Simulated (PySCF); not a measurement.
C4H4BrF, SMILES FC=C=C(Br)C.

Coordinates come from a r2SCAN-D4/def2-SVP optimisation. The structure was generated by enumeration, and PubChem lists no compound with its InChIKey, so it may never have been made.

Two levels are set side by side: TDDFT-PBE/def2-SVPD (PySCF) and TDDFT-ωB97X/def2-SVPD (PySCF). Vertical, same geometry. The lowest singlet is HOMO→LUMO 99 % with PBE and HOMO→LUMO 89 % with the other functional; states are paired by order. Differences are taken from unrounded values.

```json
[
 {"quantity": "lowest singlet excitation (eV)", "TDDFT-ωB97X": "5.07", "TDDFT-PBE": "4.52", "TDDFT-PBE minus TDDFT-ωB97X": "-0.55"},
 {"quantity": "lowest triplet excitation (TDA) (eV)", "TDDFT-ωB97X": "4.10", "TDDFT-PBE": "3.86", "TDDFT-PBE minus TDDFT-ωB97X": "-0.24"},
 {"quantity": "first bright state (f over 0.05) (eV)", "TDDFT-ωB97X": "7.01", "TDDFT-PBE": "5.76", "TDDFT-PBE minus TDDFT-ωB97X": "-1.24"},
 {"quantity": "its oscillator strength", "TDDFT-ωB97X": "0.94", "TDDFT-PBE": "0.36", "TDDFT-PBE minus TDDFT-ωB97X": "-0.58"}
]
```

A lower first singlet is the usual sign of a functional without exact exchange. Differences between two approximate levels are no errors against the true value.

Rough cost on one machine, each run with all the roots and properties that it gave: TDDFT-ωB97X against TDDFT-PBE about 8 times.
